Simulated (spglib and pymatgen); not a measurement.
## KNdO$_{2}$: a form to analyse

Space group R-3m, hexagonal axes (No. 166); a = b = 3.622 Å, c = 18.700 Å, α = β = 90.00°, γ = 120.00°

```tsv
atom	site	symmetry	x	y	z
K	3a	-3m	0.0000	0.0000	0.0000
Nd	3b	-3m	0.0000	0.0000	0.5000
O	6c	3m	0.0000	0.0000	0.2310
```

Task: Compute the powder pattern for Fe Kα radiation (λ = 1.93735 Å).

Result: Simulated powder pattern, Fe Kα, λ = 1.93735 Å (kinematic, ideal powder, no thermal factors, no anomalous dispersion; the 30 strongest lines at most, above 1 %, up to 2θ = 90°):

| 2θ (°) | d (Å) | I/Imax (%) | hkl |
|---|---|---|---|
| 17.88 | 6.233 | 83 | (0003) |
| 36.22 | 3.117 | 30 | (0006) |
| 36.49 | 3.094 | 34 | (1 0 -1 1) |
| 38.02 | 2.974 | 72 | (0 1 -1 2) |
| 43.66 | 2.605 | 100 | (1 0 -1 4) |
| 47.54 | 2.403 | 12 | (0 1 -1 5) |
| 55.58 | 2.078 | 2.2 | (0009) |
| 56.89 | 2.034 | 17 | (1 0 -1 7) |
| 62.24 | 1.874 | 31 | (0 1 -1 8) |
| 64.67 | 1.811 | 31 | (1 1 -2 0) |
| 67.69 | 1.739 | 17 | (1 1 -2 3) |
| 74.18 | 1.606 | 14 | (1 0 -1 10) |
| 76.43 | 1.566 | 23 | (1 1 -2 6) |
| 76.60 | 1.563 | 4.8 | (0 2 -2 1) |
| 76.87 | 1.558 | 5.0 | (0 0 0 12) |
| 77.55 | 1.547 | 10 | (2 0 -2 2) |
| 80.80 | 1.495 | 6.9 | (0 1 -1 11) |
| 81.30 | 1.487 | 16 | (0 2 -2 4) |
| 84.09 | 1.446 | 3.1 | (2 0 -2 5) |

The structure is the DFT-relaxed one (GGA, GGA+U or r2SCAN) of Materials Project entry mp-754158. By spglib and pymatgen, symprec 0.01 Å.
